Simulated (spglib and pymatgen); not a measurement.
Space group Pnma (No. 62); a = 6.813 Å, b = 4.176 Å, c = 7.196 Å, α = β = γ = 90.00°

```tsv
atom	site	symmetry	x	y	z
Er	4c	.m.	0.4922	0.2500	0.2073
Ni	4c	.m.	0.1916	0.2500	0.9184
Ge	4c	.m.	0.1982	0.7500	0.0887
```

List the strongest reflections for Mo Kα radiation (λ = 0.71073 Å).

Simulated powder pattern, Mo Kα, λ = 0.71073 Å (kinematic, ideal powder, no thermal factors, no anomalous dispersion; the 30 strongest lines at most, above 1 %, up to 2θ = 45°):

| 2θ (°) | d (Å) | I/Imax (%) | hkl |
|---|---|---|---|
| 11.29 | 3.612 | 21 | (011) |
| 11.34 | 3.598 | 7.6 | (002) |
| 16.14 | 2.531 | 37 | (112) |
| 16.49 | 2.478 | 100 | (211) |
| 16.52 | 2.474 | 40 | (202) |
| 18.07 | 2.262 | 12 | (103) |
| 18.89 | 2.166 | 16 | (301) |
| 19.60 | 2.088 | 32 | (020) |
| 19.68 | 2.080 | 44 | (013) |
| 24.09 | 1.703 | 7.0 | (400) |
| 24.89 | 1.649 | 5.4 | (303) |
| 25.57 | 1.606 | 7.7 | (114) |
| 25.74 | 1.596 | 24 | (222) |
| 25.82 | 1.591 | 5.9 | (204) |
| 26.67 | 1.540 | 12 | (411) |
| 26.78 | 1.534 | 8.1 | (123) |
| 27.35 | 1.503 | 11 | (321) |
| 29.24 | 1.408 | 9.0 | (105) |
| 30.85 | 1.336 | 21 | (314) |
| 31.24 | 1.320 | 6.4 | (420) |
| 31.29 | 1.318 | 6.9 | (413) |
| 31.88 | 1.294 | 5.1 | (323) |
| 32.36 | 1.275 | 4.9 | (132) |
| 32.54 | 1.268 | 14 | (231) |
| 32.62 | 1.265 | 5.7 | (224) |
| 33.91 | 1.219 | 11 | (512) |
| 34.34 | 1.204 | 8.0 | (033) |
| 35.45 | 1.167 | 9.7 | (125) |
| 36.44 | 1.137 | 5.8 | (116) |
| 42.05 | 0.991 | 7.4 | (334) |

Coordinates from mp-20676 of the Materials Project (computed, not measured). (spglib and pymatgen; tolerance 0.01 Å.)
